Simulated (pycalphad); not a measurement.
Source of the numbers: pycalphad with the COST 507 light-alloy database (1999); pressure 1 atm. The database dates from 1999; later assessments differ in places, in temperatures and in the compounds included. Kinetics are ignored, which matters at the lower temperatures.

Molar enthalpy of Mg-8.522Li (wt.%) in equilibrium (SER reference):

```tsv
T (K)	H (kJ/mol)	phases
1150	30.13	liquid
1100	28.48	liquid
1050	26.84	liquid
1000	25.19	liquid
950	23.54	liquid
900	21.90	liquid
875	21.09	liquid
850	14.28	bcc
825	13.50	bcc + hcp
800	12.70	bcc + hcp
750	11.13	bcc + hcp
700	9.61	bcc + hcp
650	8.11	bcc + hcp
600	6.64	bcc + hcp
550	5.20	bcc + hcp
500	3.78	bcc + hcp
450	2.38	bcc + hcp
400	1.02	bcc + hcp
350	-0.30	hcp + bcc
```

Cooling from 875 K to 850 K, across the freezing range, releases 6.8 kJ/mol, or 340 J/g. The slope is 32 J/(mol K) in the liquid and 31 J/(mol K) just below the solidus, where it includes any heat of precipitation. Liquidus 867 K, solidus 866 K. Changes were sought between steps of 25 K, so a narrower field can be missed.
